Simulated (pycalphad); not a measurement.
An equivalent pycalphad script:

```python
from pycalphad import Database, equilibrium, calculate, variables as v
import numpy as np
db = Database('COST507.tdb')
comps = ['ZN', 'CU', 'VA']
phases = ['BCC_B2', 'CUZN_GAMMA', 'FCC_A1', 'HCP_A3', 'HCP_ZN', 'LIQUID']
eq = equilibrium(db, comps, phases, {v.X('CU'): 0.0063, v.T: np.arange(850, 299, -25), v.P: 101325, v.N: 1}, output=['HM', 'SM'])
```

CALPHAD calculation (pycalphad, COST 507 light-alloy database (1999)), 1 atm. These are 1990s assessments: newer ones move some temperatures and phases. Phase fractions are per mole of atoms. Diffusion is slow at the low end, where real alloys seldom reach equilibrium.

Results at three of the temperatures:

```
T = 775.00 K, P = 101325 Pa, N = 1 mol of atoms
G = -40487 J/mol, H = 20495 J/mol, S = 78.69 J/(mol K)  (SER reference)
chemical potentials (J/mol): Zn -40209, Cu -84376
phase             fraction      x(Zn)      x(Cu)
LIQUID              1.0000     0.9937     0.0063
```

```
T = 700.00 K, P = 101325 Pa, N = 1 mol of atoms
G = -34703 J/mol, H = 18143 J/mol, S = 75.50 J/(mol K)  (SER reference)
chemical potentials (J/mol): Zn -34432, Cu -77436
phase             fraction      x(Zn)      x(Cu)
LIQUID              1.0000     0.9937     0.0063
```

```
T = 375.00 K, P = 101325 Pa, N = 1 mol of atoms
G = -16063 J/mol, H = 1832 J/mol, S = 47.72 J/(mol K)  (SER reference)
chemical potentials (J/mol): Zn -15853, Cu -49165
phase             fraction      x(Zn)      x(Cu)
HCP_ZN              0.9734     0.9976     0.0024
HCP_A3              0.0266     0.8511     0.1489
```

Changes of the phase set, refined by bisection:

```
T (K)       phases above       phases below
-----  -----------------  -----------------
693.5             liquid  hcp (Zn) + liquid
693.3  hcp (Zn) + liquid           hcp (Zn)
475.7           hcp (Zn)     hcp + hcp (Zn)
```

HCP_A3 is hcp; HCP_ZN is hcp (Zn). In Cu-Zn the hcp model also describes the ε phase near CuZn₄.
